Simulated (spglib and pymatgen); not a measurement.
Space group P-62m (No. 189); a = b = 7.5148 Å, c = 4.0180 Å, α = β = 90.00°, γ = 120.00°

| atom | site | symmetry | x | y | z |
|---|---|---|---|---|---|
| Sm | 3g | m2m | 0.4128 | 0.4128 | 0.5000 |
| In | 3f | m2m | 0.0000 | 0.2491 | 0.0000 |
| Cu | 2c | -6.. | 0.3333 | 0.6667 | 0.0000 |
| Cu | 1b | -62m | 0.0000 | 0.0000 | 0.5000 |

Task: Decompose the zone-centre vibrations into irreducible representations and say which are IR or Raman active.

Result: Point group -6m2, 9 atoms in the primitive cell, 27 modes. Γ = 2A1' + 2A2' + 7E' + A1'' + 4A2'' + 2E''. Acoustic: E' + A2''. IR active: 6E' + 3A2''. Raman active: 2A1' + 6E' + 2E''. Silent: 2A2' + A1''. (Labels as in phonopy's character tables, standard setting.)

Structure: Materials Project mp-1179530, relaxed with DFT. Worked out with spglib and pymatgen to 0.01 Å.
